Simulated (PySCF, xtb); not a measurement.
Be(OMe)(SeH) (CH₄BeOSe), SMILES C[O][Be][SeH].

GFN2-xTB in xtb at its own geometry gives an orbital gap of 4.94 eV and a dipole moment of 4.95 D.

Geometry: B3LYP-D3(BJ)/def2-SVP. Other conformers were not sampled.

What does ωB97X/def2-TZVPD run with PySCF give? (Estimate from the structure and the level; the computed values follow.)

gap 10.24 eV (levels -9.21 and 1.04 eV), dipole 2.15 D.
